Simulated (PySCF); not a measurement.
Gas-phase reaction: Ga2H6 + C2H2 (acetylene) + C2H6 ⇌ 2 GaH(CH3)2

Energies from PySCF, thermal terms from the rigid-rotor harmonic-oscillator model, ideal gas at 1 bar. † marks an energy on the PBE0/def2-TZVP geometry and frequencies; other levels use their own. MP2 and CCSD(T) freeze the core. 6-31G* has spherical d functions here. All species are closed-shell singlets. B3LYP is the form with VWN-RPA correlation. Ga: all electrons, no relativistic terms. Methyl groups turn as free rotors in GaH(CH3)2. Ga2H6, GaH(CH3)2: computed as isolated molecules; such fragments, hydroxides, amides, oligomers or adducts are transient or little studied in the gas. MP2 isn't extrapolated to the basis-set limit; its ΔH°(298 K) is -245.8 kJ in def2-SVP and -264.6 kJ in def2-TZVPP. CCSD(T) isn't extrapolated to the basis-set limit; its ΔH°(298 K) is -224.2 kJ in def2-SVP and -245.4 kJ in def2-TZVPP. The harmonic model lacks anharmonicity and excited electronic states, which grow with temperature; levels with a mode under 35 cm⁻¹ are left out. Internal rotation in C2H6 is treated as a harmonic vibration of one conformer, which makes the entropy rough.

ΔH° and ΔS° at 298 K: B3LYP/6-31G* -262 kJ, -89 J/K; B3LYP/def2-TZVP† -240 kJ, -85 J/K; CCSD(T)/def2-SVP† -224 kJ, -85 J/K; CCSD(T)/def2-TZVPP† -245 kJ, -85 J/K; HF/def2-TZVP† -224 kJ, -85 J/K; MP2/def2-SVP† -246 kJ, -85 J/K.

### Question
With the heat capacities included, give log10 K (1 bar) at 500, 1000, 1400, 1600, 2500 K from B3LYP/6-31G*, B3LYP/def2-TZVP†, CCSD(T)/def2-SVP†, CCSD(T)/def2-TZVPP†, HF/def2-TZVP†, MP2/def2-SVP†.

### Answer
```json
[
 {"T (K)": "500", "B3LYP/6-31G*": "22.7", "B3LYP/def2-TZVP†": "20.5", "CCSD(T)/def2-SVP†": "18.9", "CCSD(T)/def2-TZVPP†": "21.1", "HF/def2-TZVP†": "18.9", "MP2/def2-SVP†": "21.2"},
 {"T (K)": "1000", "B3LYP/6-31G*": "8.7", "B3LYP/def2-TZVP†": "7.8", "CCSD(T)/def2-SVP†": "7.0", "CCSD(T)/def2-TZVPP†": "8.1", "HF/def2-TZVP†": "7.0", "MP2/def2-SVP†": "8.2"},
 {"T (K)": "1400", "B3LYP/6-31G*": "4.6", "B3LYP/def2-TZVP†": "4.1", "CCSD(T)/def2-SVP†": "3.5", "CCSD(T)/def2-TZVPP†": "4.3", "HF/def2-TZVP†": "3.6", "MP2/def2-SVP†": "4.4"},
 {"T (K)": "1600", "B3LYP/6-31G*": "3.3", "B3LYP/def2-TZVP†": "2.9", "CCSD(T)/def2-SVP†": "2.4", "CCSD(T)/def2-TZVPP†": "3.1", "HF/def2-TZVP†": "2.4", "MP2/def2-SVP†": "3.1"},
 {"T (K)": "2500", "B3LYP/6-31G*": "0.0", "B3LYP/def2-TZVP†": "-0.1", "CCSD(T)/def2-SVP†": "-0.4", "CCSD(T)/def2-TZVPP†": "0.0", "HF/def2-TZVP†": "-0.4", "MP2/def2-SVP†": "0.0"}
]
```
